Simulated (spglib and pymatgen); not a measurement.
**TbFeB4 in Pbam**

Space group Pbam (No. 55); a = 5.9035 Å, b = 11.4335 Å, c = 3.4288 Å, α = 90.00°, β = 90.00°, γ = 90.00°

```json
[
 {"atom": "Tb", "site": "4h", "symmetry": "..m", "x": "0.3732", "y": "0.1503", "z": "0.5000"},
 {"atom": "Fe", "site": "4h", "symmetry": "..m", "x": "0.3718", "y": "0.4164", "z": "0.5000"},
 {"atom": "B", "site": "4g", "symmetry": "..m", "x": "0.1122", "y": "0.0464", "z": "0.0000"},
 {"atom": "B", "site": "4g", "symmetry": "..m", "x": "0.1392", "y": "0.4670", "z": "0.0000"},
 {"atom": "B", "site": "4g", "symmetry": "..m", "x": "0.0227", "y": "0.1901", "z": "0.0000"},
 {"atom": "B", "site": "4g", "symmetry": "..m", "x": "0.2198", "y": "0.3168", "z": "0.0000"}
]
```

**Question.** List all atoms of the conventional cell.

**Answer.** 24 atoms, in fractional coordinates:

```
atom       x       y       z
----  ------  ------  ------
Tb    0.1268  0.6503  0.5000
Tb    0.3732  0.1503  0.5000
Tb    0.6268  0.8497  0.5000
Tb    0.8732  0.3497  0.5000
Fe    0.1282  0.9164  0.5000
Fe    0.3718  0.4164  0.5000
Fe    0.6282  0.5836  0.5000
Fe    0.8718  0.0836  0.5000
B     0.1122  0.0464  0.0000
B     0.3878  0.5464  0.0000
B     0.6122  0.4536  0.0000
B     0.8878  0.9536  0.0000
B     0.1392  0.4670  0.0000
B     0.3608  0.9670  0.0000
B     0.6392  0.0330  0.0000
B     0.8608  0.5330  0.0000
B     0.0227  0.1901  0.0000
B     0.4773  0.6901  0.0000
B     0.5227  0.3099  0.0000
B     0.9773  0.8099  0.0000
B     0.2198  0.3168  0.0000
B     0.2802  0.8168  0.0000
B     0.7198  0.1832  0.0000
B     0.7802  0.6832  0.0000
```

Structure: Materials Project mp-1208346, relaxed with DFT. Analysis: spglib and pymatgen, 0.01 Å.
